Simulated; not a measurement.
Input for the program: R-PBE/def2-TZVPP on C3H6O (SMILES CCC=O), a point of a torsion scan.

Input for the program:
```yaml
crystal:
  periodic: [false, false, false]
  atoms:
    - {symbol: C, position_ang: [-1.13482639, -0.25907885, 0.06882901]}
    - {symbol: C, position_ang: [0.12673012, 0.59266752, -0.09354130]}
    - {symbol: C, position_ang: [1.35282597, -0.27708380, -0.00224488]}
    - {symbol: O, position_ang: [1.59681496, -1.19043107, -0.73810198]}
    - {symbol: H, position_ang: [-1.17176325, -0.69783436, 1.06344891]}
    - {symbol: H, position_ang: [-2.02263505, 0.35115339, -0.07505236]}
    - {symbol: H, position_ang: [-1.13576679, -1.06176633, -0.66401851]}
    - {symbol: H, position_ang: [0.11462608, 1.05159800, -1.08521962]}
    - {symbol: H, position_ang: [0.15897050, 1.37911341, 0.65992603]}
    - {symbol: H, position_ang: [2.04332085, -0.01963892, 0.82608468]}
basis:
  gaussian:
    orbitals: def2-TZVPP
hamiltonian:
  xc: {name: PBE}
scf: {lower_state_search: off}
```

Program output:

```
WARN dft: RAYON_NUM_THREADS=2 ignored (pool sized by the plan → 2); use --threads N
Functional definition: PBE
these checks for a lower state are left out or cut short: stability, starts, cluster_reference, orbital_swaps, neighbouring_geometries, increment
integrals: 0.09 GiB planned
1045 factors; their error is unknown
mean field: 0.86 GiB planned
mean field evaluation 1: about -5239.1420 eV, gradient 7.4e1 eV
mean field evaluation 2: about -5217.1956 eV, gradient 1.2e2 eV
mean field evaluation 4: about -5250.5901 eV, gradient 1.7e1 eV
mean field evaluation 8: about -5251.1290 eV, gradient 2.5e-1 eV
mean field evaluation 16: about -5251.1000 eV, gradient 3.1e-4 eV
mean field -5251.10003293 eV, -192.9743668868 hartree, gradient 3.9e-6 eV, S^2 0.000000; 0 other end points of the search recorded, 0 dependent functions left out
reference -5251.10007140 eV, -192.9743683006 hartree; 16, 16 occupied and 192, 192 virtual orbitals, 1045 factors
Total energy: -5251.10007140 eV, -192.9743683006 hartree
Checks for a lower state left out: stability, starts, cluster_reference, orbital_swaps, neighbouring_geometries, increment
```

Self-consistency was reached.

Cost: around 1.3 core-seconds (rough).
